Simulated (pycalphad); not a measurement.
Effect of Mg content in Cu-Mg

All values are pycalphad results on the COST 507 light-alloy database (1999) (1 atm), not direct measurements. The data set is of 1999 and partly superseded. Amounts are mole fractions of atoms. Diffusion is slow at the low end, where real alloys seldom reach equilibrium.

```tsv
alloy	liquidus (°C)	first solid	solidus (°C)	phases at 227 °C
Cu-7.17Mg (at.%)	986	FCC_A1	725	FCC_A1 0.82, LAVES_C15 0.18
Cu-14.35Mg (at.%)	…	FCC_A1	725	…
Cu-28.7Mg (at.%)	791	LAVES_C15	725	LAVES_C15 0.86, FCC_A1 0.14
Cu-43.05Mg (at.%)	758	LAVES_C15	552	LAVES_C15 0.71, CUMG2 0.29
```

### Question
Fill in the missing entries.

### Answer

- Cu-14.35Mg (at.%), liquidus (°C): 856
- Cu-14.35Mg (at.%), phases at 227 °C: FCC_A1 0.59, LAVES_C15 0.41

Database names, with the compositions (at.%) that they take in these runs: LAVES_C15: Cu 64-69 Mg 31-36; CUMG2: Mg 67 Cu 33. FCC_A1 is fcc.
